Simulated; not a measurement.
**Functionals side by side, with their cost (level): B6As (P1, 14 atoms in the cell)**

Cell: a = 5.3174 Å, b = 5.3174 Å, c = 5.3174 Å, α = 70.49°, β = 70.49°, γ = 70.49°.

Program: an electronic-structure code, default PAW files made with PBE; each row names its functional.

Base settings: basis.ecutwfc = 420 eV; kpoints.mp_grid.grid = 3 3 3; hamiltonian.xc = hse06; hamiltonian.pseudopotentials = {kind: paw} (the program's default PAW files); scf.occupations.method = fixed.

Differences are taken from HSE06, a reference of convenience: it is no measurement, and no ranking of the functionals follows.

Core times come from one kind of shared machine and are given to one figure; runs under 30 s give none.

The starting cell comes from a database of computed structures (which also holds hypothetical and non-ambient phases and stackings), without a prior relaxation at this level. Its atoms were displaced at random from the sites of space group no. 166. In the base run, forces exceed 1 eV/Å. Another mesh or the band path of this cell gives a smaller gap, so this value is not converged in the mesh.

```
level   gap on the mesh less reference (eV)  largest difference in the force on any atom (eV/Å)  core time / reference (rough)
------  -----------------------------------  --------------------------------------------------  -----------------------------
PBEsol                               -0.908                                               0.161                              –
PBE0                                  0.709                                               0.026                            0.8
HSE06                                 0.000                                               0.000                              1
```

PBEsol ran in under 30 s, against roughly 300 s for HSE06.

Keys are those of the program.
